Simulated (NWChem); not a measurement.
System meant: C3H5ClO; SMILES C(OC)(Cl)=C

NWChem input:

```
start job
memory heap 200 mb stack 900 mb global 1100 mb
geometry units angstroms noautoz
  C     -1.649485    -0.802020    -0.209944
  C     -0.534458    -0.210441     0.212507
  Cl     0.930586    -1.170475     0.550809
  O     -0.442172     1.100476     0.493637
  C      0.588538     1.846462    -0.166790
  H     -2.522263    -0.193424    -0.418956
  H     -1.712056    -1.875851    -0.324515
  H      0.455432     2.880431     0.154148
  H      0.478666     1.775408    -1.255412
  H      1.580297     1.490265     0.128760
end
basis spherical
  C library def2-svp
  Cl library def2-svp
  O library def2-svp
  H library def2-svp
end
dft
  odft
  mult 2
  xc b3lyp
  iterations 150
  mulliken
end
task dft energy
```

End of the output:

```
 ==============================================================================
                                 internuclear angles
 ------------------------------------------------------------------------------
        center 1       |       center 2       |       center 3       |  degrees
 ------------------------------------------------------------------------------
    2 C                |   1 C                |   6 H                |   119.08
    2 C                |   1 C                |   7 H                |   121.55
    6 H                |   1 C                |   7 H                |   119.35
    1 C                |   2 C                |   3 Cl               |   120.59
    1 C                |   2 C                |   4 O                |   123.88
    3 Cl               |   2 C                |   4 O                |   115.40
    2 C                |   4 O                |   5 C                |   117.43
    4 O                |   5 C                |   8 H                |   105.66
    4 O                |   5 C                |   9 H                |   110.59
    4 O                |   5 C                |  10 H                |   110.96
    8 H                |   5 C                |   9 H                |   109.96
    8 H                |   5 C                |  10 H                |   109.85
    9 H                |   5 C                |  10 H                |   109.74
 ------------------------------------------------------------------------------
                            number of included internuclear angles:         13
 ==============================================================================

 Summary of "ao basis" -> "" (spherical)
 ------------------------------------------------------------------------------
       Tag                 Description            Shells   Functions and Types
 ---------------- ------------------------------  ------  ---------------------
 C                          def2-svp                 6       14   3s2p1d
 Cl                         def2-svp                 8       18   4s3p1d
 O                          def2-svp                 6       14   3s2p1d
 H                          def2-svp                 3        5   2s1p

                                 NWChem DFT Module
                                 -----------------

 Summary of "ao basis" -> "ao basis" (spherical)
 ------------------------------------------------------------------------------
       Tag                 Description            Shells   Functions and Types
 ---------------- ------------------------------  ------  ---------------------
 C                          def2-svp                 6       14   3s2p1d
 Cl                         def2-svp                 8       18   4s3p1d
 O                          def2-svp                 6       14   3s2p1d
 H                          def2-svp                 3        5   2s1p

  number of electrons :                   48
  multiplicity        :                    2
 ------------------------------------------------------------------------
  no. of electrons and multiplicity not compatible                  48
 ------------------------------------------------------------------------
 ------------------------------------------------------------------------
  current input line :
    28: task dft energy
 ------------------------------------------------------------------------
 ------------------------------------------------------------------------
 There is an error in the input file
 ------------------------------------------------------------------------
 For more information see the NWChem manual at https://nwchemgit.github.io

0: no. of electrons and multiplicity not compatible:Received an Error in Communication
```

**Question.** What is wrong, and how is it mended?

**Answer.** The program refused the input. Cause: the multiplicity doesn't fit the number of electrons (an even count wants an odd multiplicity, and the reverse). This input runs:
```
start job
memory heap 200 mb stack 900 mb global 1100 mb
geometry units angstroms noautoz
  C     -1.649485    -0.802020    -0.209944
  C     -0.534458    -0.210441     0.212507
  Cl     0.930586    -1.170475     0.550809
  O     -0.442172     1.100476     0.493637
  C      0.588538     1.846462    -0.166790
  H     -2.522263    -0.193424    -0.418956
  H     -1.712056    -1.875851    -0.324515
  H      0.455432     2.880431     0.154148
  H      0.478666     1.775408    -1.255412
  H      1.580297     1.490265     0.128760
end
basis spherical
  * library def2-svp
end
dft
  xc b3lyp
  iterations 150
  mulliken
end
task dft energy
```
It converges to -652.43794 Ha (B3LYP/def2-SVP).
